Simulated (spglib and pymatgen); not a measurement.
**Al(FeO2)2 in Fd-3m**

Space group Fd-3m, origin choice 1 (No. 227); a = 8.374 Å, b = 8.374 Å, c = 8.374 Å, α = 90.00°, β = 90.00°, γ = 90.00°

| atom | site | symmetry | x | y | z |
|---|---|---|---|---|---|
| Al | 8b | -43m | 0.5000 | 0.5000 | 0.5000 |
| Fe | 16c | .-3m | 0.1250 | 0.1250 | 0.1250 |
| O | 32e | .3m | 0.3755 | 0.3755 | 0.3755 |

Problem. Do the factor-group analysis of the Γ-point phonons.

Solution. Point group m-3m, 14 atoms in the primitive cell, 42 modes. Γ = A1g + Eg + T1g + 3T2g + 2A2u + 2Eu + 5T1u + 2T2u. Acoustic: T1u. IR active: 4T1u. Raman active: A1g + Eg + 3T2g. Silent: T1g + 2A2u + 2Eu + 2T2u. (Labels as in phonopy's character tables, standard setting.)

Structure: Materials Project mp-505623, relaxed with DFT. (spglib and pymatgen; tolerance 0.01 Å.)
